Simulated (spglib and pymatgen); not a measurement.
Total pair distribution g(r) of the ideal crystal, all pairs weighted alike, broadened by a Gaussian of σ = 0.08 Å:

```
r (Å) | g(r)
      1.6 |  0.00
      1.7 | # 0.15
      1.8 | ########### 1.55
      1.9 | ############################## 4.13
      2.0 | #################### 2.80
      2.1 | ### 0.48
      2.2 |  0.02
      2.3 |  0.00
      2.4 |  0.01
      2.5 | # 0.07
      2.6 | # 0.16
      2.7 | # 0.08
      2.8 | # 0.11
      2.9 | ##### 0.69
      3.0 | ################ 2.14
      3.1 | ###################### 3.08
      3.2 | ################# 2.38
      3.3 | ######### 1.27
      3.4 | ####### 0.90
      3.5 | ###### 0.89
      3.6 | ###### 0.87
      3.7 | ######## 1.05
      3.8 | ####### 0.95
      3.9 | ###### 0.83
      4.0 | ####### 1.00
      4.1 | ####### 0.98
      4.2 | ##### 0.75
      4.3 | ###### 0.80
      4.4 | ##### 0.73
      4.5 | ###### 0.85
      4.6 | ####### 0.97
      4.7 | ######### 1.18
      4.8 | ######## 1.08
      4.9 | ###### 0.77
      5.0 | #### 0.62
      5.1 | ###### 0.76
      5.2 | ###### 0.81
      5.3 | ##### 0.75
      5.4 | ###### 0.80
      5.5 | ######### 1.18
      5.6 | ######## 1.16
      5.7 | ######## 1.05
      5.8 | ######### 1.23
      5.9 | ####### 1.01
      6.0 | ######### 1.19
```

Task: To which candidate does the pair distribution belong?
A. Eu2CuS3, Pnma (No. 62), a = 10.6592 Å, b = 3.9400 Å, c = 12.6233 Å, α = β = γ = 90.00°
B. Eu5(ZrS4)3, P-62m (No. 189), a = b = 11.7319 Å, c = 3.9165 Å, α = β = 90.00°, γ = 120.00°
C. Eu(BS2)2, P2₁/c (No. 14), a = 6.4273 Å, b = 14.1045 Å, c = 6.0961 Å, α = γ = 90.00°, β = 109.95°
D. CeBS3, Pna2₁ (No. 33), a = 7.6956 Å, b = 6.0099 Å, c = 8.9756 Å, α = β = γ = 90.00°

Result: C, Eu(BS2)2, P2₁/c (No. 14), a = 6.4273 Å, b = 14.1045 Å, c = 6.0961 Å, α = γ = 90.00°, β = 109.95°

Other candidates: CeBS3, DFT-relaxed, Materials Project mp-1189296; Eu5(ZrS4)3, DFT-relaxed, Materials Project mp-1189832; Eu2CuS3, DFT-relaxed, Materials Project mp-1192020.

Structure: Materials Project mp-510243, relaxed with DFT. Worked out with spglib and pymatgen to 0.01 Å.
